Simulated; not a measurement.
Entries from a set of simulations; values are calculated unless marked as measured.

```json
{"subject": "Screened interactions in TiO2 (1T sheet)", "lattice_ang": [[-0.0, 2.0914, 2.0914], [2.0914, -2.0914, 0.0], [16.4876, 16.4876, -16.4876]], "atoms": [["Ti", 0.0, 1.0, 0.3218], ["O", 0.3333, 0.6667, 0.3554], ["O", 0.6667, 0.3333, 0.2881]], "method": "DFT, PBEsol, plane waves, PAW (and 1 further level or step)", "program": "unnamed code", "settings_of_one_run": "cutoff 420 eV, 9×9×1 k-mesh, smearing width 0.08 eV, default PAW, coordination {\"Ti\": \"octahedral\"}, magnetic state non-magnetic by constraint", "cost": "5 runs, 4.3 min in all on 8 threads of Arm Neoverse V2, shared host (the runs of this entry)", "notes": "The program’s warnings: xc potential rough in thin density. The structure was relaxed with PBEsol.", "results": {"ti_t2g": "U 4.45 eV, U′ 3.60 eV, J 0.41 eV, bare V 15.7 eV", "ti_d": "U 4.50 eV, U′ 3.68 eV, J 0.39 eV, bare V 15.9 eV", "ti_t2g_anion_p": "U 8.11 eV, U′ 6.99 eV, J 0.56 eV, bare V 18.2 eV", "ti_d_anion_p": "U 13.08 eV, U′ 11.93 eV, J 0.56 eV, bare V 19.1 eV", "method": "constrained RPA on non-magnetic PBEsol, 6×6×1 mesh, static; search for lower states off"}}
```

[Paths, hosts, dates, memory and timing lines, banners, echoed tables and standing remarks are left out of the program output.]

[Logs are printed without paths, hosts, clocks, repeated set-up lines and the standing remarks that a program may print on its own settings, such as how far it seeks lower states.]

[Runs of the session that timed out or met a known fault of the program may be left out.]

[Hosts, paths, dates, database ids (printed as entryN), source tags and the programs' standing remarks are cut or masked in the printed files.]
